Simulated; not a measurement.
# Changing one interface of Al/AlN/Al, part 2 of 6

The clean Al/AlN/Al junction against two with a changed interface. Both electrodes are Al fcc(001); the barrier is AlN rock salt(001) (non-polar). In the first transport cell, after relaxation, the nearest pair of electrode and barrier is Al–N at 2.22 Å, along the normal, at the lower face and Al–N at 2.22 Å, along the normal, at the upper one. Added layers are forced onto the same net, whatever their own spacing. All share a net of side 2.878 Å, which strains the lower electrode by +0.8 % and the barrier by +0.0 %, against typed lattice constants near PBE's. The first steps treat the bulk electrodes alone.

PBE DFT, plane waves, PAW files (the session's first sound run).

So far: Starting point; Layer spacing of the electrode.

### 3. Relaxing the interfaces, 16 atoms

System of this step: Al/AlN/Al. The cell holds 16 atoms: 12 Al and 4 N. Cell: a = 2.878 Å, b = 2.878 Å, c = 38.102 Å, α = 90.0°, β = 90.0°, γ = 90.0°. Vacuum lies along c.

The starting distances are typed guesses, too rough for a quantity that is exponential in distance. A short slab in vacuum serves: only the barrier and the layers next to it are taken over, and later cells can add or drop layers in the barrier's middle. The dipole correction removes the field that unlike faces would set up across the vacuum.

File input.yaml:

```yaml
crystal:
  lattice:
    - [2.878, 0.0, 0.0]
    - [0.0, 2.878, 0.0]
    - [0.0, 0.0, 38.1016641076]
  atoms:
    - { symbol: Al, position: [0.5, 0.5, 0.2099645826] }
    - { symbol: Al, position: [0.0, 0.0, 0.2627040816] }
    - { symbol: Al, position: [0.5, 0.5, 0.3154435807] }
    - { symbol: Al, position: [0.0, 0.0, 0.3681830798] }
    - { symbol: "N", position: [0.0, 0.0, 0.4198868582] }
    - { symbol: Al, position: [0.5, 0.5, 0.4198868582] }
    - { symbol: "N", position: [0.5, 0.5, 0.4732956194] }
    - { symbol: Al, position: [0.0, 0.0, 0.4732956194] }
    - { symbol: "N", position: [0.0, 0.0, 0.5267043806] }
    - { symbol: Al, position: [0.5, 0.5, 0.5267043806] }
    - { symbol: "N", position: [0.5, 0.5, 0.5801131418] }
    - { symbol: Al, position: [0.0, 0.0, 0.5801131418] }
    - { symbol: Al, position: [0.5, 0.5, 0.6318169202] }
    - { symbol: Al, position: [0.0, 0.0, 0.6845564193] }
    - { symbol: Al, position: [0.5, 0.5, 0.7372959184] }
    - { symbol: Al, position: [0.0, 0.0, 0.7900354174] }
kpoints:
  mp_grid: { grid: [8, 8, 1] }
scf:
  occupations: { method: fermi_dirac, width: 0.1 }
  max_iter: 150
hamiltonian:
  xc: pbe
efield:
  axis: 3
  dipole_correction: true
relax:
  f_tol: 0.04
  max_steps: 60
output:
  forces: true
```

Started as:

```console
$ dft run input.yaml --threads 4 --pin off --max-ram 10240MiB --backend cpu --events-out ev --progress --plain --runs-dir out
```

Numbers of over 12 decimals in the logs are rounded to 6 here.

Output:

```text
[...]
Crystal: 16 atoms, lattice volume = 315.592 Å³
Basis set: ecut = 420 eV, 6139 PW (Γ), exchange–correlation on 40×40×512 points (8 copies of the dense FFT grid, shifted against one another)
Bands: 44, of which v1, the nominal top of the filled ones, is band 28 counted from 1 (27 counted from 0)
Symmetry: 8 space group operations
k-points: 15 of 64
[...]
SCF iter   1: F=—  HF=-7992.717866 eV  |F-HF|=—  |Δ(HF+E_count)|=         —  Δρ=5.75e-3  dr2=8.22e0  ethr=1.77e-3  p=0.000 e·Å  D=5.55e-14 V/Å  ΔV_dip=-0.00 eV  dr2_dipole=7.45e-7  V_vac-E_F(+/−)=3.92/3.92 eV  ⟨swp⟩=12.7  Hψ=4781  notcnv=0  defer=19
efield: sawtooth ramp at fractional position 0.9500 (placed from the atoms, in the widest stretch of the axis that holds none; the zero of the levels goes with the place), width 0.1000; the density the first Hamiltonian is built on has a dipole p = 0.000 e·Å; the dipole correction subtracts the counter field D = 5.55e-14 V/Å, which shifts the + side's vacuum level by -0.00 eV against the − side's; the planar-averaged density in the ramp window peaks in size at 1.7e-4 e/Å³
[...]
SCF iter   2: F=—  HF=-7992.543258 eV  |F-HF|=—  |Δ(HF+E_count)|=   1.75e-1  Δρ=3.02e-3  dr2=2.78e-1  ethr=1.77e-3  p=0.000 e·Å  D=4.46e-5 V/Å  ΔV_dip=-0.00 eV  dr2_dipole=5.53e-7  V_vac-E_F(+/−)=4.39/4.39 eV  ⟨swp⟩=3.9  Hψ=956  notcnv=0  defer=51
[...]
SCF iter   6: F=-7992.521609 eV  HF=-7992.521611 eV  |F-HF|=1.74e-6  |Δ(HF+E_count)|=   6.73e-6  Δρ=3.05e-5  dr2=4.25e-6  ethr=4.62e-8  p=0.000 e·Å  D=1.71e-7 V/Å  ΔV_dip=-0.00 eV  dr2_dipole=5.68e-11  V_vac-E_F(+/−)=4.44/4.44 eV  ⟨swp⟩=5.3  Hψ=2407  notcnv=0
SCF 1 converged in 6 iterations: F = -7992.521609 eV  dr2 = 4.25e-6
[...]
relax step   1: F+E_penalty+E_count = -7992.52160930 eV  Δ(F+E_penalty+E_count) = +0.000e0 eV  max|allowed force component| = 1.225e0 eV/Å  Δτ_max = 0.0000 Å  (6 SCF iters, dr2 threshold 4.00e-5 eV, accepted)
[...]
SCF iter   1: F=—  HF=-7992.654516 eV  |F-HF|=—  |Δ(HF+E_count)|=         —  Δρ=2.94e-3  dr2=1.53e-1  ethr=2.80e-4  p=0.000 e·Å  D=1.71e-7 V/Å  ΔV_dip=-0.00 eV  dr2_dipole=4.03e-10  V_vac-E_F(+/−)=4.45/4.45 eV  ⟨swp⟩=1.9  Hψ=2913  notcnv=0  defer=51
efield: sawtooth ramp at fractional position 0.9500 (handed on by an earlier solve), width 0.1000; the density the first Hamiltonian is built on has a dipole p = 0.000 e·Å; the dipole correction subtracts the counter field D = 1.71e-7 V/Å, which shifts the + side's vacuum level by -0.00 eV against the − side's; the planar-averaged density in the ramp window peaks in size at 1.7e-5 e/Å³
[...]
SCF iter   2: F=—  HF=-7992.640299 eV  |F-HF|=—  |Δ(HF+E_count)|=   1.42e-2  Δρ=1.33e-3  dr2=2.08e-2  ethr=2.72e-4  p=-0.000 e·Å  D=-1.07e-6 V/Å  ΔV_dip=0.00 eV  dr2_dipole=1.41e-12  V_vac-E_F(+/−)=4.46/4.46 eV  ⟨swp⟩=2.6  Hψ=1047  notcnv=0  defer=51
[...]
SCF iter   5: F=-7992.637417 eV  HF=-7992.637419 eV  |F-HF|=2.30e-6  |Δ(HF+E_count)|=   1.62e-6  Δρ=2.71e-5  dr2=4.06e-6  ethr=1.67e-7  p=0.000 e·Å  D=1.41e-7 V/Å  ΔV_dip=-0.00 eV  dr2_dipole=2.08e-12  V_vac-E_F(+/−)=4.42/4.42 eV  ⟨swp⟩=3.8  Hψ=2387  notcnv=0
SCF 2 converged in 5 iterations: F = -7992.637417 eV  dr2 = 4.06e-6
[...]
relax step   2: F+E_penalty+E_count = -7992.63741703 eV  Δ(F+E_penalty+E_count) = -1.158e-1 eV  max|allowed force component| = 8.677e-1 eV/Å  Δτ_max = 0.1839 Å  (5 SCF iters, dr2 threshold 9.38e-5 eV, accepted)
SCF iter   1: F=—  HF=-7992.793383 eV  |F-HF|=—  |Δ(HF+E_count)|=         —  Δρ=3.89e-3  dr2=3.46e-1  ethr=2.00e-3  p=0.000 e·Å  D=1.41e-7 V/Å  ΔV_dip=-0.00 eV  dr2_dipole=7.09e-11  V_vac-E_F(+/−)=4.42/4.42 eV  ⟨swp⟩=4.3  Hψ=2058  notcnv=0  defer=43
[...]
SCF iter   6: F=-7992.761242 eV  HF=-7992.761242 eV  |F-HF|=6.06e-7  |Δ(HF+E_count)|=   3.78e-6  Δρ=2.01e-5  dr2=2.08e-6  ethr=8.40e-8  p=-0.000 e·Å  D=-1.80e-7 V/Å  ΔV_dip=0.00 eV  dr2_dipole=1.82e-10  V_vac-E_F(+/−)=4.42/4.42 eV  ⟨swp⟩=4.9  Hψ=2193  notcnv=0
SCF 3 converged in 6 iterations: F = -7992.761242 eV  dr2 = 2.08e-6
[...]
relax step   3: F+E_penalty+E_count = -7992.76124150 eV  Δ(F+E_penalty+E_count) = -1.238e-1 eV  max|allowed force component| = 2.136e-1 eV/Å  Δτ_max = 0.1303 Å  (6 SCF iters, dr2 threshold 4.71e-5 eV, accepted)
[...]
relax step   4: F+E_penalty+E_count = -7992.78007857 eV  Δ(F+E_penalty+E_count) = -1.884e-2 eV  max|allowed force component| = 5.662e-2 eV/Å  Δτ_max = 0.0968 Å  (6 SCF iters, dr2 threshold 2.85e-6 eV, accepted)
SCF iter   1: F=—  HF=-7992.786002 eV  |F-HF|=—  |Δ(HF+E_count)|=         —  Δρ=1.15e-3  dr2=8.06e-2  ethr=7.39e-4  p=0.000 e·Å  D=3.12e-7 V/Å  ΔV_dip=-0.00 eV  dr2_dipole=4.61e-12  V_vac-E_F(+/−)=4.44/4.44 eV  ⟨swp⟩=3.6  Hψ=1558  notcnv=0  defer=69
[...]
SCF iter   8: F=-7992.783242 eV  HF=-7992.783242 eV  |F-HF|=4.74e-8  |Δ(HF+E_count)|=   1.24e-8  Δρ=3.00e-6  dr2=5.76e-8  ethr=1.79e-10  p=0.000 e·Å  D=1.41e-8 V/Å  ΔV_dip=-0.00 eV  dr2_dipole=5.69e-14  V_vac-E_F(+/−)=4.44/4.44 eV  ⟨swp⟩=4.5  Hψ=1988  notcnv=0
WARN: efield: at this solve's end the planar-averaged density reaches 1.04e-5 e/Å³ inside the ramp window [0.9238, 0.0762] (bound 1e-5 e/Å³); the window's nearer edge stands 4.73 Å from this solve's nearest atom along the axis. Its work functions, free energy, forces, stress, dipole, levels and responses can be off, and this figure does not tell by how much. A short vacuum, a low `basis.ecutwfc` or `basis.ecutrho_ratio` and negative occupations (`scf.occupations.method`) can put density there. See the manual's quickstart, § The vacuum guard
SCF 5 converged in 8 iterations: F = -7992.783242 eV  dr2 = 5.76e-8
relax step   5: F+E_penalty+E_count = -7992.78324189 eV  Δ(F+E_penalty+E_count) = -3.163e-3 eV  max|allowed force component| = 2.315e-2 eV/Å  Δτ_max = 0.0466 Å  (8 SCF iters, accepted)
SCF converged after 8 iterations
Free energy (F): -7992.783242 eV
[...]
Internal energy: -7992.673263 eV  (E = F + TS)
E sigma→0 (E₀):  -7992.728253 eV
Entropy (-TS):   -0.109979 eV (-6.874 meV/atom)
Fermi energy:    4.508230 eV
Dipole field:    D = -0.000000 V/Å  (p = -0.000000 e·Å, saw-weighted, corrected)
Work function:   Φ+ = 4.4409 eV   Φ− = 4.4409 eV
Levels:          The Fermi level and band energies are counted from a zero that moves with the ramp; work functions are not
Vacuum region:   at the solve's end the planar-averaged density reaches 1.04e-5 e/Å³ inside the ramp window [0.9238, 0.0762] (bound 1e-5 e/Å³)
[...]
--- Forces (eV/Å), atoms counted from 1 ---
  atom   1  Al     0.00000000     0.00000000     0.00607127
  atom   2  Al    -0.00000000     0.00000000    -0.00656303
  atom   3  Al    -0.00000000    -0.00000000    -0.00189365
  atom   4  Al    -0.00000000    -0.00000000    -0.00608269
  atom   5  N     -0.00000000     0.00000000    -0.00313741
  atom   6  Al     0.00000000    -0.00000000     0.02092632
  atom   7  N      0.00000000     0.00000000     0.00461718
  atom   8  Al    -0.00000000     0.00000000    -0.02314706
  atom   9  N     -0.00000000    -0.00000000    -0.00463526
  atom  10  Al     0.00000000    -0.00000000     0.02315398
  atom  11  N      0.00000000    -0.00000000     0.00315328
  atom  12  Al    -0.00000000     0.00000000    -0.02093109
  atom  13  Al     0.00000000     0.00000000     0.00608412
  atom  14  Al     0.00000000    -0.00000000     0.00189435
  atom  15  Al     0.00000000    -0.00000000     0.00656496
  atom  16  Al    -0.00000000     0.00000000    -0.00607551
  max |Σ_I F_I| component: 2.38e-7 eV/Å
--- Relaxed structure (5 steps of the walk, 5 accepted, 0 SCFs on fresh bases) ---
  F+E_penalty+E_count = -7992.78324189 eV   max|allowed force component| = 2.315e-2 eV/Å
  atoms:
    - { symbol: Al, position: [0.5, 0.5, 0.200322] }
    - { symbol: Al, position: [-2.15269190750323e-17, 0, 0.254335] }
    - { symbol: Al, position: [0.5, 0.5, 0.306641] }
    - { symbol: Al, position: [-1.7091250826662945e-17, 0, 0.361538] }
    - { symbol: N, position: [-3.3611936143604023e-19, 0, 0.419756] }
    - { symbol: Al, position: [0.5, 0.5, 0.419224] }
    - { symbol: N, position: [0.5, 0.5, 0.473160] }
    - { symbol: Al, position: [2.2184583508442623e-19, 0, 0.473382] }
    - { symbol: N, position: [3.478412677443867e-19, 0, 0.526840] }
    - { symbol: Al, position: [0.5, 0.5, 0.526618] }
    - { symbol: N, position: [0.5, 0.5, 0.580244] }
    - { symbol: Al, position: [1.7055089556422736e-18, 0, 0.580776] }
    - { symbol: Al, position: [0.5, 0.5, 0.638462] }
    - { symbol: Al, position: [2.2642238924263374e-17, 0, 0.693359] }
    - { symbol: Al, position: [0.5, 0.5, 0.745665] }
    - { symbol: Al, position: [2.4802597648393474e-17, 0, 0.799678] }
```

Elapsed: 19 s, on 4 threads of Arm Neoverse V1, shared host; peak memory 0.66 GiB.

The steps of the relaxation:

| step | energy less that of the first step (eV) | largest force component (eV/Å) |
| --- | --- | --- |
| 1 | 0.0000 | 1.2250 |
| 2 | -0.1158 | 0.8677 |
| 3 | -0.2396 | 0.2136 |
| 4 | -0.2585 | 0.0566 |
| 5 | -0.2616 | 0.0232 |

The run keeps the 8 symmetry operations that it works with, so distortions that break them were not tested.

The atoms that moved most (Å):

| atom | dx | dy | dz | length |
| --- | --- | --- | --- | --- |
| Al16 | 0.000 | 0.000 | 0.367 | 0.367 |
| Al1 | 0.000 | 0.000 | -0.367 | 0.367 |
| Al3 | 0.000 | 0.000 | -0.335 | 0.335 |
| Al14 | 0.000 | 0.000 | 0.335 | 0.335 |
| Al2 | 0.000 | 0.000 | -0.319 | 0.319 |
| Al15 | 0.000 | 0.000 | 0.319 | 0.319 |
| Al4 | 0.000 | 0.000 | -0.253 | 0.253 |
| Al13 | 0.000 | 0.000 | 0.253 | 0.253 |

This step gave:

```
free energy  : -7992.7832 eV
Fermi energy : 4.508 eV
```

The largest force component on a free atom ends at 0.023 eV/Å. At one or more of this run's solves the program warned of density in the dipole ramp over its bound, where dipole, forces and levels can be off.

(Continued in part 3 of 6.)

[Logs are printed without paths, hosts, clocks, repeated set-up lines and the standing remarks that a program may print on its own settings, such as how far it seeks lower states.]

[Hosts, paths, dates, database ids (printed as entryN), source tags and the programs' standing remarks are cut or masked in the printed files.]
